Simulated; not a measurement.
A self-consistent single point of Ni3Al (P4mm, 4 atoms in the cell) with the unnamed code

Method of the run: PBE (plane waves, PAW; the unnamed code).

This input was run:

Input for the unnamed code:
```yaml
# Ni3Al
crystal:
  lattice:
    - [3.58785000, 0.00000000, 0.00000000]
    - [0.00000000, 3.58785000, 0.00000000]
    - [0.00000000, 0.00000000, 3.58785000]
  atoms:
    - { symbol: Al, position: [0.00000000, 0.00000000, 0.01393600] }
    - { symbol: Ni, position: [0.00000000, 0.50000000, 0.50000000], spin: 0.5 }
    - { symbol: Ni, position: [0.50000000, 0.00000000, 0.50000000], spin: 0.5 }
    - { symbol: Ni, position: [0.50000000, 0.50000000, 0.00000000], spin: 0.5 }
basis:
  ecutwfc: 30.9 Ry
kpoints:
  mp_grid:
    grid: [9, 9, 9]
hamiltonian:
  xc: pbe
  pseudopotentials:
    kind: paw
magnetization:
  spin_polarized: true
scf:
  occupations:
    method: gaussian
    width: 0.0073 Ry
output:
  forces: true
  eigenvalues: true
  stress: true
```

The program printed (abridged):

```
WARN dft: RAYON_NUM_THREADS=1 ignored (pool sized by the plan → 1); use --threads N
Pseudopotentials: kind: paw
Pseudopotential: Al, paw, valence charge 3
Pseudopotential: Ni, paw, valence charge 18
Crystal: 4 atoms, lattice volume = 46.185 Å³
Basis set: ecut = 420.4159175005146 eV, 895 PW (Γ), exchange–correlation on 48×48×48 points (8 copies of the dense FFT grid, shifted against one another)
Bands: 36, of which v1, the nominal top of the filled ones, is band 29 counted from 1 (28 counted from 0)
Symmetry: 8 space group operations
Space group: P4mm (ITA 99), of the structure as read, at distance tolerance 3.6e-5 Å
Magnetic group: BNS 99.163 (UNI 823), of the structure as read, at distance tolerance 3.6e-5 Å
k-points: 75 of 729 (time reversal used)
Initial density: superposition of atomic densities (chi_scale 0.1, normalization cell)
Starting moments: Σ|m| = 1.5 μB on 3 of 4 sites
Initial wavefunctions: pseudopotential atomic-orbital guess
Eigensolver: davidson
Functional: x = pbe(κ = 0.804, μ = 0.2195149727645171), c = pbe(β = 0.06672455060314922)
iter 1 solved again at ethr=2.66e-3 eV; its pass at ethr=3.10e-3 eV (dr2=1.52e0 eV) is discarded
SCF iter   1: F=—  HF=-18055.508918 eV  |F-HF|=—  |Δ(HF+E_count)|=         —  Δρ=4.71e-2 (↑4.71e-2 ↓3.50e-2)  dr2=1.52e0  dr2_m=8.84e-2  M=0.942 μB ∫|m|=1.126 μB  β_m=0.30  ethr=2.66e-3  ⟨swp⟩=1.4  Hψ=25159  notcnv=0
Mixer restart at iter 1: flushing history
all-band conjugate gradients solve this SCF's bands
preconditioner: auto → Kerker (q_TF=auto, 2.826 Å⁻¹)
spin=Collinear: Kerker preconditioning applied to the charge; magnetization (m = ρ↑ − ρ↓) channel mixes plain (no charge-response kernel on spin).
SCF iter   2: F=—  HF=-18055.323016 eV  |F-HF|=—  |Δ(HF+E_count)|=   1.86e-1  Δρ=2.76e-2 (↑1.33e-2 ↓2.76e-2)  dr2=4.32e-1  dr2_m=3.91e-2  M=0.959 μB ∫|m|=1.140 μB  β_m=0.29  ethr=2.66e-3  ⟨swp⟩=2.0  Hψ=8414  notcnv=0
SCF iter   3: F=—  HF=-18056.311673 eV  |F-HF|=—  |Δ(HF+E_count)|=   9.89e-1  Δρ=2.38e-2 (↑1.09e-2 ↓2.38e-2)  dr2=4.06e-1  dr2_m=3.01e-2  M=0.926 μB ∫|m|=1.116 μB  β_m=0.19  ethr=7.57e-4  ⟨swp⟩=2.0  Hψ=7384  notcnv=0  defer=284
SCF iter   4: F=—  HF=-18056.999369 eV  |F-HF|=—  |Δ(HF+E_count)|=   6.88e-1  Δρ=1.91e-2 (↑8.56e-3 ↓1.91e-2)  dr2=2.94e-1  dr2_m=2.18e-2  M=0.908 μB ∫|m|=1.096 μB  β_m=0.25  ethr=7.12e-4  ⟨swp⟩=2.0  Hψ=6191  notcnv=0  defer=284
SCF iter   5: F=—  HF=-18057.905443 eV  |F-HF|=—  |Δ(HF+E_count)|=   9.06e-1  Δρ=9.15e-3 (↑7.63e-3 ↓9.15e-3)  dr2=8.77e-2  dr2_m=1.01e-2  M=0.876 μB ∫|m|=1.062 μB  β_m=0.81  ethr=5.16e-4  ⟨swp⟩=2.4  Hψ=9084  notcnv=0  defer=284
SCF iter   6: F=—  HF=-18058.384089 eV  |F-HF|=—  |Δ(HF+E_count)|=   4.79e-1  Δρ=6.49e-3 (↑6.49e-3 ↓1.75e-3)  dr2=1.33e-2  dr2_m=3.86e-3  M=0.754 μB ∫|m|=0.958 μB  β_m=0.90  ethr=1.54e-4  ⟨swp⟩=2.9  Hψ=9568  notcnv=0  defer=285
SCF iter   7: F=—  HF=-18058.381021 eV  |F-HF|=—  |Δ(HF+E_count)|=   3.07e-3  Δρ=5.22e-3 (↑4.74e-3 ↓5.22e-3)  dr2=2.89e-2  dr2_m=4.92e-5  M=0.751 μB ∫|m|=0.952 μB  β_m=0.92  ethr=2.34e-5  ⟨swp⟩=1.4  Hψ=7006  notcnv=0  defer=281
SCF iter   8: F=—  HF=-18058.382956 eV  |F-HF|=—  |Δ(HF+E_count)|=   1.93e-3  Δρ=8.47e-4 (↑8.47e-4 ↓6.56e-4)  dr2=6.11e-4  dr2_m=3.68e-5  M=0.748 μB ∫|m|=0.949 μB  β_m=0.76  ethr=2.34e-5  ⟨swp⟩=2.0  Hψ=8512  notcnv=0  defer=281
SCF iter   9: F=—  HF=-18058.382951 eV  |F-HF|=—  |Δ(HF+E_count)|=   5.39e-6  Δρ=5.61e-4 (↑5.61e-4 ↓3.69e-4)  dr2=2.38e-4  dr2_m=1.95e-5  M=0.748 μB ∫|m|=0.949 μB  β_m=0.65  ethr=1.07e-6  ⟨swp⟩=2.0  Hψ=7594  notcnv=0  defer=281
SCF iter  10: F=—  HF=-18058.383055 eV  |F-HF|=—  |Δ(HF+E_count)|=   1.05e-4  Δρ=1.86e-4 (↑1.86e-4 ↓1.06e-4)  dr2=3.14e-5  dr2_m=8.26e-7  M=0.748 μB ∫|m|=0.948 μB  β_m=0.82  ethr=4.18e-7  ⟨swp⟩=2.0  Hψ=7204  notcnv=0  defer=281
SCF iter  11: F=—  HF=-18058.383079 eV  |F-HF|=—  |Δ(HF+E_count)|=   2.38e-5  Δρ=5.89e-5 (↑5.03e-5 ↓5.89e-5)  dr2=4.02e-6  dr2_m=1.37e-8  M=0.749 μB ∫|m|=0.948 μB  β_m=0.91  ethr=5.51e-8  ⟨swp⟩=2.0  Hψ=7534  notcnv=0  defer=281
SCF iter  12: F=—  HF=-18058.383079 eV  |F-HF|=—  |Δ(HF+E_count)|=   6.69e-7  Δρ=1.63e-5 (↑3.71e-6 ↓1.63e-5)  dr2=9.47e-8  dr2_m=2.57e-8  M=0.749 μB ∫|m|=0.948 μB  β_m=0.92  ethr=7.06e-9  ⟨swp⟩=2.0  Hψ=7456  notcnv=0  defer=281
SCF iter  13: F=—  HF=-18058.383079 eV  |F-HF|=—  |Δ(HF+E_count)|=   5.11e-8  Δρ=1.21e-5 (↑5.06e-6 ↓1.21e-5)  dr2=8.77e-8  dr2_m=5.77e-9  M=0.749 μB ∫|m|=0.948 μB  β_m=0.90  ethr=1.66e-10  ⟨swp⟩=1.3  Hψ=5553  notcnv=0  defer=281
SCF iter  14: F=—  HF=-18058.383079 eV  |F-HF|=—  |Δ(HF+E_count)|=  5.09e-10  Δρ=1.08e-6 (↑3.96e-7 ↓1.08e-6)  dr2=4.47e-10  dr2_m=1.17e-10  M=0.749 μB ∫|m|=0.948 μB  β_m=0.95  ethr=1.54e-10  ⟨swp⟩=2.0  Hψ=7269  notcnv=0  defer=281
SCF iter  15: F=-18058.383079 eV  HF=-18058.383079 eV  |F-HF|=4.40e-10  |Δ(HF+E_count)|=  2.87e-10  Δρ=8.41e-7 (↑4.31e-7 ↓8.41e-7)  dr2=5.13e-10  dr2_m=2.10e-11  M=0.749 μB ∫|m|=0.948 μB  ethr=1.00e-12  ⟨swp⟩=6.9  Hψ=19520  notcnv=0
SCF 1 converged in 15 iterations: F = -18058.383079 eV  dr2 = 5.13e-10
SCF converged after 15 iterations
Magnetization: 0.7486 μB (28.8743 up, 28.1257 down)
Absolute magnetization: 0.9482 μB (∫|ρ↑−ρ↓|, with the PAW one-centre terms)
Spin contamination: 0.0113 ħ² per cell (⟨S²⟩ above its minimum at these occupations)
Per-site moments (μB) at R_I (Å): [(-0.01670394222047217, 1.0320285344250388), (0.2790450903779829, 1.0320285344250388), (0.2790450903779832, 1.0320285344250388), (0.27910981638637977, 1.0465096392630637)]
Free energy (F): -18058.383079 eV
Harris-Foulkes:  -18058.383079 eV  (|F-HF|=4.40e-10)
Internal energy: -18058.366496 eV  (E = F + TS)
E sigma→0 (E₀):  -18058.374787 eV
Entropy (-TS):   -0.016583 eV (-4.146 meV/atom)
Fermi energy:    15.400256 eV
--- Per-component energies (eV) ---
  E_band       = -955.890846
  E_kinetic    = 874.895658
  E_local      = -12115.181066  (includes V_loc(G=0)·N_el)
  E_nonlocal   = 1918.458325
  E_hartree    = 5155.371127
  E_xc         = -295.635653
  E_vxc        = -358.976793  (∫ρ·V_xc dr)
  E_paw        = -5359.848828  (= ΣΔE_a)
  E_vpaw       = -1585.828291  (= ΣTr[D̂ρ^β])
  E_aug_tail   = 0.001617  (compensation charges beyond the density's cutoff)
  E_ewald      = -8236.427676
  E_smearing   = -0.016583  (= −TS)
  E_closure    = -0.000000  (closes the sum)
  Σ components = -18058.383079   (vs F -18058.383079, Δ=0.00e0)
--- Forces (eV/Å), atoms counted from 1 ---
  atom   1  Al    -0.00000000     0.00000000    -0.35246104
  atom   2  Ni     0.00000000     0.00000000     0.18289235
  atom   3  Ni     0.00000000     0.00000000     0.18289235
  atom   4  Ni     0.00000000     0.00000000    -0.01332120
  max |Σ_I F_I| component: 2.46e-6 eV/Å
--- Stress (GPa, compression-positive) ---
       -2.986478       0.000000       0.000000
        0.000000      -2.986478       0.000000
        0.000000       0.000000      -2.973694
  P = ⅓ Tr σ = -2.9822 GPa (-29.822 kbar)
  The stress holds the Pulay correction. Without it, at fixed plane waves, as pw.x and ABINIT print it: P = -3.0376 GPa
--- Band table (eV; the first three rows and the last of 150) ---
  k-point 0 ↑: bands = ["-87.7129", "-87.6873", "-87.6868", "-48.1542", "-48.1542", "-48.1542", "-48.0842", "-48.0841", "-48.0841", "-48.0334", "-48.0334", "-48.0333", "5.5376", "11.1781", "11.8308", "11.8366", "12.1702", "12.1702", "12.1702", [...]
  k-point 1 ↑: bands = ["-87.7123", "-87.6875", "-87.6873", "-48.1522", "-48.1522", "-48.1508", "-48.0846", "-48.0846", "-48.0843", "-48.0370", "-48.0349", "-48.0349", "5.6857", "11.2174", "11.7395", "11.9288", "12.1939", "12.1939", "12.2037", [...]
  k-point 2 ↑: bands = ["-87.7103", "-87.6894", "-87.6873", "-48.1466", "-48.1466", "-48.1409", "-48.0862", "-48.0862", "-48.0847", "-48.0477", "-48.0389", "-48.0389", "6.1242", "11.0630", "11.6163", "12.1863", "12.2598", "12.2598", "12.2955", [...]
  k-point 74 ↓: bands = ["-87.3448", "-87.3442", "-87.3428", "-47.8306", "-47.8289", "-47.8286", "-47.7892", "-47.7296", "-47.7280", "-47.7277", "-47.6400", "-47.6393", "9.8767", "11.4751", "11.7329", "11.7365", "13.2039", "13.2147", "13.2182", [...]
```

The run converged in 15 iterations.

The starting cell has typed, rounded lattice constants, without a prior relaxation at this level. Its lattice was rescaled by up to half a per cent. One atom was moved a little off its site on purpose. The magnetic order is the one reached from the typed start; others were not searched systematically. The unnamed code's pressure includes its estimate of the finite-basis (Pulay) stress.
